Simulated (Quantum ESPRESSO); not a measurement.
Worked example: self-consistent single point of YN (Fm-3m, 2 atoms in the cell) in Quantum ESPRESSO.

Method: PBE, spin-orbit coupling, PseudoDojo fully relativistic norm-conserving (PBE) pseudopotentials (plane waves; Quantum ESPRESSO).

```yaml
crystal:
  lattice:
    - [-2.49170, 0.00000, 2.49170]
    - [0.00000, 2.49170, 2.49170]
    - [-2.49170, 2.49170, 0.00000]
  atoms:
    - { symbol: Y, position: [0.00000, 0.00000, 0.00000] }
    - { symbol: N, position: [0.50000, 0.50000, 0.50000] }
```

Reference input (self-consistent single point, DFT, PBE, plane waves, PseudoDojo standard norm-conserving (PBE) pseudopotentials): ecutwfc = 85 Ry; occupations = smearing; smearing = gauss; degauss = 0.019992 Ry; potentials = {Y: Y.upf, N: N.upf}; K_POINTS = automatic 6 6 6 0 0 0; conv_thr = 1e-10 Ry; mixing_beta = 0.7. This run's input differs from it in these lines:

```diff
@@ -17,2 +17,4 @@
     degauss = 0.019992
+    noncolin = .true.
+    lspinorb = .true.
 /
```

Its files differ too (potentials: PseudoDojo fully relativistic norm-conserving (PBE)).

Log, with long lists cut:

```
     Self-consistent Calculation

     iteration #  1     ecut=    85.00 Ry     beta= 0.70

---- Real-time Memory Report at c_bands before calling an iterative solver
            92 MiB given to the printing process from OS
            70 MiB allocation reported by mallinfo(arena+hblkhd)
------------------

     total energy              =    -102.17427607 Ry
     estimated scf accuracy    <       0.77789148 Ry

     iteration #  2     ecut=    85.00 Ry     beta= 0.70

---- Real-time Memory Report at c_bands before calling an iterative solver
           122 MiB given to the printing process from OS
   [... lines left out ...]

---- Real-time Memory Report at c_bands before calling an iterative solver
           144 MiB given to the printing process from OS
           118 MiB allocation reported by mallinfo(arena+hblkhd)
------------------

     total energy              =    -102.59292644 Ry
     estimated scf accuracy    <          3.9E-10 Ry

     iteration # 16     ecut=    85.00 Ry     beta= 0.70

---- Real-time Memory Report at c_bands before calling an iterative solver
           144 MiB given to the printing process from OS
           118 MiB allocation reported by mallinfo(arena+hblkhd)
------------------
     End of self-consistent calculation

     the Fermi energy is    11.5517 ev

!    total energy              =    -102.59292644 Ry
     estimated scf accuracy    <          2.2E-11 Ry
     smearing contrib. (-TS)   =      -0.00026473 Ry
     internal energy E=F+TS    =    -102.59266171 Ry

     convergence has been achieved in  16 iterations

     Forces acting on atoms (cartesian axes, Ry/au):

     atom    1 type  1   force =     0.00000000    0.00000000    0.00000000
     atom    2 type  2   force =     0.00000000    0.00000000    0.00000000

     Total force =     0.000000     Total SCF correction =     0.000000

          total   stress  (Ry/bohr**3)                   (kbar)     P=      -66.68
  -0.00045329   0.00000000  -0.00000000          -66.68        0.00       -0.00
   0.00000000  -0.00045329   0.00000000            0.00      -66.68        0.00
  -0.00000000   0.00000000  -0.00045329           -0.00        0.00      -66.68

   JOB DONE.
```

The run converged in 16 iterations. Against the reference run the pressure moves little (-6.73 to -6.67 GPa).

The starting cell comes from a database of computed structures (which also holds hypothetical and non-ambient phases and stackings), without a prior relaxation at this level. Its lattice was rescaled by a random factor within 2.5 % of one. With a pressure of about -7 GPa the cell is away from its equilibrium volume at this level.

Cost on one core of a shared machine: roughly 50 s.
